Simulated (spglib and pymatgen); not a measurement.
YSbO4: a form to analyse

```yaml
crystal:
  lattice:
    - [5.35174, 0.00000, 0.00000]
    - [0.03857, 7.47751, 0.00000]
    - [0.25117, 1.17897, 7.48927]
  atoms:
    - { symbol: Y, position: [0.73550, 0.61150, 0.13410] }
    - { symbol: Y, position: [0.26450, 0.38850, 0.86590] }
    - { symbol: Y, position: [0.78600, 0.10730, 0.15730] }
    - { symbol: Y, position: [0.21400, 0.89270, 0.84270] }
    - { symbol: Sb, position: [0.76150, 0.19540, 0.66370] }
    - { symbol: Sb, position: [0.23850, 0.80460, 0.33630] }
    - { symbol: Sb, position: [0.27570, 0.30720, 0.33650] }
    - { symbol: Sb, position: [0.72430, 0.69280, 0.66350] }
    - { symbol: O, position: [0.91280, 0.69140, 0.43570] }
    - { symbol: O, position: [0.08720, 0.30860, 0.56430] }
    - { symbol: O, position: [0.38720, 0.55970, 0.32840] }
    - { symbol: O, position: [0.61280, 0.44030, 0.67160] }
    - { symbol: O, position: [0.13110, 0.06060, 0.33190] }
    - { symbol: O, position: [0.86890, 0.93940, 0.66810] }
    - { symbol: O, position: [0.59770, 0.19560, 0.43300] }
    - { symbol: O, position: [0.40230, 0.80440, 0.56700] }
    - { symbol: O, position: [0.96050, 0.17360, 0.88480] }
    - { symbol: O, position: [0.03950, 0.82640, 0.11520] }
    - { symbol: O, position: [0.49150, 0.32410, 0.11300] }
    - { symbol: O, position: [0.50850, 0.67590, 0.88700] }
    - { symbol: O, position: [0.52960, 0.87740, 0.18500] }
    - { symbol: O, position: [0.47040, 0.12260, 0.81500] }
    - { symbol: O, position: [0.00940, 0.38080, 0.16960] }
    - { symbol: O, position: [0.99060, 0.61920, 0.83040] }
```

Question: Compute the reciprocal basis b1, b2, b3 (a_i·b_j = 2π δ_ij).

Answer: rows in 1/Å:
```
 1.1740  -0.0061  -0.0384
 0.0000   0.8403  -0.1323
 0.0000   0.0000   0.8390
```

Zone volume 0.8277 Å⁻³.

Question: Reduce the Γ-centred 6×5×5 Monkhorst–Pack mesh by symmetry and time reversal: how many points are left?

Answer: 76 of 150.

The structure is the DFT-relaxed one (GGA, GGA+U or r2SCAN) of Materials Project entry mp-1207765. By spglib and pymatgen, symprec 0.01 Å.
